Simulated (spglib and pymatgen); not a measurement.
K2Ti(SiO3)3 in P6₃/m

Space group P6₃/m (No. 176); a = b = 6.870 Å, c = 10.079 Å, α = β = 90.00°, γ = 120.00°

| atom | site | symmetry | x | y | z |
|---|---|---|---|---|---|
| K | 4f | 3.. | 0.3333 | 0.6667 | 0.0574 |
| Ti | 2b | -3.. | 0.0000 | 0.0000 | 0.0000 |
| Si | 6h | m.. | 0.3771 | 0.2477 | 0.2500 |
| O | 12i | 1 | 0.2453 | 0.2231 | 0.1126 |
| O | 6h | m.. | 0.4882 | 0.0814 | 0.2500 |

**Question.** Expand the sites to the full conventional cell.

**Answer.** 30 atoms, in fractional coordinates:

```csv
atom,x,y,z
K,0.3333,0.6667,0.0574
K,0.3333,0.6667,0.4426
K,0.6667,0.3333,0.5574
K,0.6667,0.3333,0.9426
Ti,0.0000,0.0000,0.0000
Ti,0.0000,0.0000,0.5000
Si,0.1294,0.3771,0.7500
Si,0.2477,0.8706,0.7500
Si,0.3771,0.2477,0.2500
Si,0.6229,0.7523,0.7500
Si,0.7523,0.1294,0.2500
Si,0.8706,0.6229,0.2500
O,0.0222,0.2453,0.6126
O,0.0222,0.2453,0.8874
O,0.2231,0.9778,0.6126
O,0.2231,0.9778,0.8874
O,0.2453,0.2231,0.1126
O,0.2453,0.2231,0.3874
O,0.7547,0.7769,0.6126
O,0.7547,0.7769,0.8874
O,0.7769,0.0222,0.1126
O,0.7769,0.0222,0.3874
O,0.9778,0.7547,0.1126
O,0.9778,0.7547,0.3874
O,0.0814,0.5932,0.7500
O,0.4068,0.4882,0.7500
O,0.4882,0.0814,0.2500
O,0.5118,0.9186,0.7500
O,0.5932,0.5118,0.2500
O,0.9186,0.4068,0.2500
```

Structure: Materials Project mp-6810, relaxed with DFT. (spglib and pymatgen; tolerance 0.01 Å.)
